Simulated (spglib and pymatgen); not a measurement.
# ZrAu3: a form to analyse

Space group Pmmn, origin choice 1 (No. 59); a = 4.855 Å, b = 6.121 Å, c = 4.917 Å, α = 90.00°, β = 90.00°, γ = 90.00°

```
atom  site  symmetry       x       y       z
----  ----  --------  ------  ------  ------
Zr      2a       mm2  0.0000  0.0000  0.3391
Au      4e       m..  0.5000  0.2464  0.1653
Au      2b       mm2  0.0000  0.5000  0.3399
```

Q: List the spots of the zero-order Laue zone for the beam along [111].

A: one of each Friedel pair, out to 0.87 1/Å (kinematic intensities, thin crystal, no double diffraction; above 0.5 % of the strongest):

```csv
hkl,g (1/Å),d (Å),I (%)
1 -1 0,0.263,3.804,0.6
1 -2 1,0.436,2.291,100
2 -2 0,0.526,1.902,0.8
2 0 -2,0.579,1.728,19
2 -3 1,0.672,1.489,0.9
3 -2 -1,0.728,1.374,41
2 -4 2,0.873,1.145,8.0
```

Structure: Materials Project mp-1079681, relaxed with DFT. Worked out with spglib and pymatgen to 0.01 Å.
